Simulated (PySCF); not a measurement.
Gas-phase reaction: 4 NH3 + 3 C2H2 (acetylene) ⇌ 2 N2 + 3 C2H6

Energies from PySCF, thermal terms from the rigid-rotor harmonic-oscillator model, ideal gas at 1 bar. 'Table' is the NASA 1993 thermochemical table (part measured, part estimated). † marks an energy on the PBE0/def2-TZVP geometry and frequencies; other levels use their own. MP2 and CCSD(T) freeze the core. All species are closed-shell singlets. B3LYP is the form with VWN-RPA correlation. For this reaction the table lies outside the span of B3LYP, CCSD(T), M06-2X, MP2, PBE0, r2SCAN, ωB97M-V, ωB97X-V in their largest bases here; which side is off was not settled. MP2 isn't extrapolated to the basis-set limit; its ΔH°(298 K) is -915.0 kJ in def2-SVP and -782.4 kJ in def2-TZVPP. CCSD(T) isn't extrapolated to the basis-set limit; its ΔH°(298 K) is -914.1 kJ in def2-SVP and -788.2 kJ in def2-TZVPP. The harmonic model lacks anharmonicity and excited electronic states, which grow with temperature; levels with a mode under 35 cm⁻¹ are left out. Internal rotation in C2H6 is treated as a harmonic vibration of one conformer, which makes the entropy rough.

```json
[
 {"level": "table", "ΔH°(298 K), kJ": "-752.4", "minus table": "-", "ΔG°(1600 K), kJ": "-225.3"},
 {"level": "B3LYP/def2-TZVP†", "ΔH°(298 K), kJ": "-767.9", "minus table": "-15.5", "ΔG°(1600 K), kJ": "-245.3"},
 {"level": "CCSD(T)/def2-SVP†", "ΔH°(298 K), kJ": "-914.1", "minus table": "-161.7", "ΔG°(1600 K), kJ": "-391.5"},
 {"level": "MP2/def2-SVP†", "ΔH°(298 K), kJ": "-915.0", "minus table": "-162.6", "ΔG°(1600 K), kJ": "-392.4"},
 {"level": "PBE/def2-SVP", "ΔH°(298 K), kJ": "-886.1", "minus table": "-133.7", "ΔG°(1600 K), kJ": "-367.5"},
 {"level": "PBE/def2-TZVP†", "ΔH°(298 K), kJ": "-790.1", "minus table": "-37.7", "ΔG°(1600 K), kJ": "-267.4"},
 {"level": "PBE0/def2-QZVP†", "ΔH°(298 K), kJ": "-785.0", "minus table": "-32.6", "ΔG°(1600 K), kJ": "-262.4"},
 {"level": "PBE0/def2-SVP†", "ΔH°(298 K), kJ": "-906.3", "minus table": "-153.9", "ΔG°(1600 K), kJ": "-383.6"},
 {"level": "PBE0/def2-TZVP", "ΔH°(298 K), kJ": "-820.9", "minus table": "-68.5", "ΔG°(1600 K), kJ": "-298.2"},
 {"level": "r2SCAN/def2-TZVP†", "ΔH°(298 K), kJ": "-805.0", "minus table": "-52.6", "ΔG°(1600 K), kJ": "-282.3"},
 {"level": "LDA/def2-TZVP†", "ΔH°(298 K), kJ": "-805.1", "minus table": "-52.7", "ΔG°(1600 K), kJ": "-282.5"},
 {"level": "ωB97M-V/def2-TZVP†", "ΔH°(298 K), kJ": "-798.7", "minus table": "-46.3", "ΔG°(1600 K), kJ": "-276.1"}
]
```
